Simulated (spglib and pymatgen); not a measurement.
Space group P4₁32 (No. 213); a = b = c = 7.063 Å, α = β = γ = 90.00°

```tsv
atom	site	symmetry	x	y	z
Al	8c	.3.	0.0715	0.0715	0.0715
Nb	12d	..2	0.1250	0.2046	0.4546
N	4a	.32	0.3750	0.3750	0.3750
```

**Question.** List the spots of the zero-order Laue zone for the beam along [112].

**Answer.** one of each Friedel pair, out to 0.74 1/Å (kinematic intensities, thin crystal, no double diffraction; above 0.5 % of the strongest):

```csv
hkl,g (1/Å),d (Å),I (%)
1 -1 0,0.200,4.995,13
1 1 -1,0.245,4.078,43
2 0 -1,0.317,3.159,19
0 2 -1,0.317,3.159,19
2 -2 0,0.400,2.497,13
3 -1 -1,0.470,2.130,100
1 -3 1,0.470,2.130,100
2 2 -2,0.490,2.039,40
3 1 -2,0.530,1.888,14
1 3 -2,0.530,1.888,14
3 -3 0,0.601,1.665,4.9
4 0 -2,0.633,1.579,56
0 4 -2,0.633,1.579,56
4 -2 -1,0.649,1.541,11
2 -4 1,0.649,1.541,11
3 3 -3,0.736,1.359,21
```

The structure is the DFT-relaxed one (GGA, GGA+U or r2SCAN) of Materials Project entry mp-1191953. Worked out with spglib and pymatgen to 0.01 Å.
